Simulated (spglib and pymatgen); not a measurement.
MnSeO₃ structure problem

```cif
data_Mn8O24Se8
_chemical_formula_sum 'Mn8 Se8 O24'
_space_group_name_H-M_alt 'P21/c'
_space_group_IT_number 14
_space_group_name_Hall '-P 2ybc'
_cell_length_a 5.24718
_cell_length_b 8.27752
_cell_length_c 13.76165
_cell_angle_alpha 90.000
_cell_angle_beta 98.728
_cell_angle_gamma 90.000
loop_
_atom_site_label
_atom_site_type_symbol
_atom_site_symmetry_multiplicity
_atom_site_Wyckoff_symbol
_atom_site_fract_x
_atom_site_fract_y
_atom_site_fract_z
_atom_site_occupancy
Mn1 Mn 4 e 0.08070 0.42380 0.39820 1
Mn2 Mn 4 e 0.47160 0.23400 0.25020 1
Se1 Se 4 e 0.63500 0.28630 0.00350 1
Se2 Se 4 e 0.01320 0.53540 0.18540 1
O1 O 4 e 0.17140 0.06450 0.22360 1
O2 O 4 e 0.27060 0.45420 0.26120 1
O3 O 4 e 0.14490 0.72410 0.17650 1
O4 O 4 e 0.38010 0.24420 0.41040 1
O5 O 4 e 0.80740 0.10790 0.00160 1
O6 O 4 e 0.49250 0.26760 0.10410 1
```

Question: Which lines does a powder of this crystal give with neutron radiation (λ = 1.5401 Å)?

Answer: Simulated powder pattern, neutron, λ = 1.5401 Å (kinematic, ideal powder, no thermal factors, coherent scattering alone; the 30 strongest lines at most, above 1 %, up to 2θ = 90°):

```tsv
2θ (°)	d (Å)	I/Imax (%)	hkl
19.87	4.464	41	(-1 0 2)
20.18	4.395	15	(110)
22.33	3.977	16	(013)
23.06	3.852	56	(102)
25.16	3.536	100	(022)
25.48	3.492	23	(112)
26.33	3.380	28	(-1 1 3)
27.54	3.235	30	(120)
27.70	3.216	20	(-1 2 1)
31.08	2.874	18	(-1 1 4)
33.60	2.664	20	(104)
34.08	2.627	28	(024)
35.07	2.556	15	(-2 0 2)
37.84	2.375	16	(211)
38.31	2.347	27	(-1 3 2)
40.37	2.232	20	(-2 0 4)
42.40	2.129	23	(-1 1 6)
47.37	1.917	28	(116)+(134)
48.43	1.877	15	(-1 4 2)
48.47	1.876	17	(214)
51.55	1.771	19	(232)
61.46	1.507	18	(-2 1 8)+(322)
71.26	1.322	23	(161)
72.03	1.310	29	(-3 3 6)
72.74	1.299	15	(-1 2 10)
73.52	1.287	21	(334)
75.67	1.255	14	(254)
75.75	1.254	16	(-3 2 8)
76.98	1.237	16	(420)
81.14	1.184	27	(-4 3 2)
```

Coordinates from mp-1199914 of the Materials Project (computed, not measured). Worked out with spglib and pymatgen to 0.01 Å.
